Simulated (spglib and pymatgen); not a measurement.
Film: BaTl2, P6₃/mmc (No. 194), a = b = 5.2941 Å, c = 8.6283 Å, α = β = 90.00°, γ = 120.00°.

Substrate: GaAs, F-43m (No. 216), a = b = c = 5.7502 Å, α = β = γ = 90.00°; face (111).

Question: Find a small coincidence cell for low-index faces of BaTl2 on GaAs (111), and its misfit.

Answer: This is not unique; one that fits is lattice matching after Zur and McGill, cells up to 250 Å², about 3 % in length and 1 % in angle, strain as put on the film; geometry alone, chemistry at the interface ignored.

```csv
film face,film meshes,substrate meshes,area (Å²),side 1 (Å),side 2 (Å),angle (°),strain 1 (%),strain 2 (%)
(001),4,7,100.2,10.76,10.76,60.0,+1.6,+1.6
(100),none,–,–,–,–,–,–,–
(110),none,–,–,–,–,–,–,–
(101),none,–,–,–,–,–,–,–
```

GaAs: The structure is the DFT-relaxed one (GGA, GGA+U or r2SCAN) of Materials Project entry mp-2534.

Structure: Materials Project mp-30434, relaxed with DFT. (spglib and pymatgen; tolerance 0.01 Å.)
